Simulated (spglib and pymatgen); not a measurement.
Data:

```
Ge2Os
1.0
    4.50063    -1.55704     0.00000
    4.50063     1.55704     0.00000
   -3.76559     0.00000     6.73499
Ge Os
4 2
Direct
  0.85606   0.85606   0.46796
  0.14394   0.14394   0.53204
  0.60126   0.60126   0.89143
  0.39874   0.39874   0.10857
  0.15473   0.15473   0.20142
  0.84527   0.84527   0.79858
```

Q: Determine the space group and list the independent atoms.

A: Monoclinic, point group 2/m, Pearson symbol mS12; the primitive cell holds 6 atoms. Sites, in one of the equivalent choices of origin:

Space group C2/m (No. 12); a = 9.0013 Å, b = 3.1141 Å, c = 7.7162 Å, α = 90.00°, β = 119.21°, γ = 90.00°

| atom | site | symmetry | x | y | z |
|---|---|---|---|---|---|
| Ge | 4i | m | 0.1439 | 0.0000 | 0.5320 |
| Ge | 4i | m | 0.3987 | 0.0000 | 0.1086 |
| Os | 4i | m | 0.1547 | 0.0000 | 0.2014 |

The structure is the DFT-relaxed one (GGA, GGA+U or r2SCAN) of Materials Project entry mp-10032. Analysis: spglib and pymatgen, 0.01 Å.
